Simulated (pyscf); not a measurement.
This saddle point was located with ωB97X-D3(BJ)/def2-SVP in PySCF.

```xyz
19

Si    -0.1963    -0.2580     0.3832
C      0.7996     1.4925     1.3102
C     -1.8684     0.5500     0.7433
C     -0.0250    -0.2750    -1.4723
C     -0.1124    -1.7742     1.4634
H      0.2596     1.3708     2.2567
H      1.8011     1.8900     1.5453
H      0.3074     2.2053     0.6379
H     -2.0122     1.5096     0.2221
H     -2.6392    -0.1460     0.3663
H     -2.0607     0.6993     1.8175
H      0.5625    -1.1444    -1.7943
H      0.5234     0.6205    -1.8028
H     -1.0210    -0.2717    -1.9451
H      0.4522    -2.5691     0.9591
H     -1.1283    -2.1141     1.7239
H      0.4310    -1.5401     2.3914
Cl     2.5144    -0.7521     0.2145
H      1.4160     0.5486     0.8421
```
Charge 0, spin multiplicity 1.

Surface: singlet, charge 0. Lowest wavenumbers (cm⁻¹): 413i, 101, 106, 107, 157.

Question: Which two sides does it connect, and which bonds change?

Answer: H₃C–Si(CH₃)(CH₃)–CH₃ + hydrogen chloride (HCl) ⇌ H₃C–Si(CH₃)(CH₃)–Cl + methane (CH₄), a four-centre exchange read from left to right: C–Si, Cl–H broken and Cl–Si, C–H formed. At ωB97M-D3(BJ)/def2-TZVP it lies +34.5 kcal/mol from the left side and +63.9 kcal/mol from the right (each side as separated species at their lowest minima found). This is the saddle that the search found; another between the same sides may lie lower.
